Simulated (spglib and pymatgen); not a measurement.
This cell was written in a non-standard basis with a shifted origin.

```
CaErAl4
1.0
    3.88556     1.75391    -8.69253
    5.67851    -2.14657   -12.27250
   -2.39185     4.67148    -1.92379
Al Ca Er
4 1 1
Direct
  0.41939   0.13940   0.61848
  0.92131   0.13812   0.61720
  0.92131   0.13812   0.11784
  0.42067   0.63876   0.11784
  0.42067   0.26360   0.11784
  0.42067   0.01360   0.11784
```

### Question
Reduce this cell to its standard setting and name the space group.

### Answer
Cubic, point group -43m, Pearson symbol cF24; the primitive cell holds 6 atoms. Sites, in one of the equivalent choices of origin:

Space group F-43m (No. 216); a = 7.9050 Å, b = 7.9050 Å, c = 7.9050 Å, α = 90.00°, β = 90.00°, γ = 90.00°

| atom | site | symmetry | x | y | z |
|---|---|---|---|---|---|
| Ca | 4d | -43m | 0.7500 | 0.7500 | 0.7500 |
| Er | 4a | -43m | 0.0000 | 0.0000 | 0.0000 |
| Al | 16e | .3m | 0.3748 | 0.3748 | 0.3748 |

Coordinates from mp-1227226 of the Materials Project (computed, not measured). Worked out with spglib and pymatgen to 0.01 Å.
